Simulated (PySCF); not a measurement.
Gas-phase reaction: 2 GaCl2 + H2 ⇌ 2 GaH + 4 Cl

Energies from PySCF, thermal terms from the rigid-rotor harmonic-oscillator model, ideal gas at 1 bar. † marks an energy on the PBE0/def2-TZVP geometry and frequencies; other levels use their own. CCSD(T) freezes the core. 6-31G* has spherical d functions here. Open shells (unrestricted): GaCl2 (multiplicity 2), Cl (multiplicity 2, electronic degeneracy 6); the rest are closed-shell singlets. Spin-orbit splitting is ignored; it lowers the true energy and changes the entropy of Cl. B3LYP is the form with VWN-RPA correlation. Ga: all electrons, no relativistic terms. GaCl2, GaH: computed as isolated molecules; such fragments, hydroxides, amides, oligomers or adducts are transient or little studied in the gas. CCSD(T) isn't extrapolated to the basis-set limit; its ΔH°(298 K) is 1128.2 kJ in def2-SVP and 1197.4 kJ in def2-TZVPP. The harmonic model lacks anharmonicity and excited electronic states, which grow with temperature; levels with a mode under 35 cm⁻¹ are left out. Soft modes under 120 cm⁻¹ make the harmonic entropy rough for GaCl2.

ΔH° and ΔS° at 298 K: B3LYP/6-31G* 1140 kJ, 333 J/K; B3LYP/def2-TZVP† 1169 kJ, 337 J/K; BLYP/def2-TZVP† 1159 kJ, 337 J/K; CCSD(T)/def2-TZVPP† 1197 kJ, 337 J/K.

With the heat capacities included, give log10 K (1 bar) at 800, 1600, 1800, 2000, 2500 K from B3LYP/6-31G*, B3LYP/def2-TZVP†, BLYP/def2-TZVP†, CCSD(T)/def2-TZVPP†.


| T (K) | B3LYP/6-31G* | B3LYP/def2-TZVP† | BLYP/def2-TZVP† | CCSD(T)/def2-TZVPP† |
|---|---|---|---|---|
| 800 | -56.9 | -58.7 | -58.0 | -60.5 |
| 1600 | -19.6 | -20.4 | -20.0 | -21.3 |
| 1800 | -15.4 | -16.1 | -15.8 | -16.9 |
| 2000 | -12.1 | -12.7 | -12.4 | -13.4 |
| 2500 | -6.1 | -6.5 | -6.3 | -7.1 |
